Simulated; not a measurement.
The pair A = AsH3 (SMILES [AsH3]) (first 4 atoms), B = CH3NO (SMILES NC=O); geometry from B3LYP-D3(BJ)/def2-TZVP.
(charge 0, multiplicity 1):
```xyz
10

As    -0.02393    -0.11655     0.02466
H     -0.03194     1.40128     0.02420
H     -0.13699    -0.20693    -1.49649
H      1.49145    -0.20073     0.00588
N     -0.62420    -0.73527     3.55802
C      0.34040     0.17946     3.80453
O      0.96128     0.78213     2.95434
H     -0.86570    -0.95058     2.60109
H     -1.10271    -1.19928     4.30931
H      0.51764     0.33288     4.88446
```

Correlated levels freeze the cores. Filled d and f shells under p-block atoms count as core. MP2 and its Hartree–Fock in aug-cc-pVTZ are density fitted.

Programs: an electronic-structure code (Gaussian basis) for Hartree–Fock, density functionals and correlated methods. Values without a source in brackets are computed.

The counterpoise-corrected interaction energy is E(AB) − E(A in the pair's basis) − E(B in the pair's basis). Total energies (hartree):

```csv
level,AB,A in the pair's basis,B in the pair's basis
HF/aug-cc-pVDZ,-2404.8662026,-2235.9009064,-168.9638810
MP2/aug-cc-pVDZ,-2405.5115229,-2236.0325232,-169.4742053
HF/aug-cc-pVTZ,-2404.9802110,-2235.9739397,-169.0048592
MP2/aug-cc-pVTZ,-2405.7605707,-2236.1342472,-169.6207787
CCSD(T)/aug-cc-pVDZ,-2405.5791629,-2236.0651238,-169.5095891
```

Problem. Work out the counterpoise-corrected interaction energy at the basis-set limit: extrapolate the MP2 correlation part as X⁻³, take Hartree–Fock from the larger set, and add the CCSD(T) − MP2 difference of aug-cc-pVDZ.

Solution. 
1. Differences (1 hartree = 627.509 kcal/mol): HF/aug-cc-pVDZ -0.888; MP2/aug-cc-pVDZ -3.009; HF/aug-cc-pVTZ -0.886; MP2/aug-cc-pVTZ -3.479; CCSD(T)/aug-cc-pVDZ -2.792.
2. Correlation parts, MP2 less HF: -2.120 in aug-cc-pVDZ (X = 2), -2.593 in aug-cc-pVTZ (X = 3).
3. Limit (3³·(-2.593) − 2³·(-2.120))/(3³ − 2³) = -2.792; with HF/aug-cc-pVTZ it gives -3.679.
4. CCSD(T) less MP2 in aug-cc-pVDZ: 0.216.
Result: -3.46 kcal/mol, against -3.01 at MP2/aug-cc-pVDZ. It is an estimate of this method's limit, not of the exact value.

The program is a first-principles code.
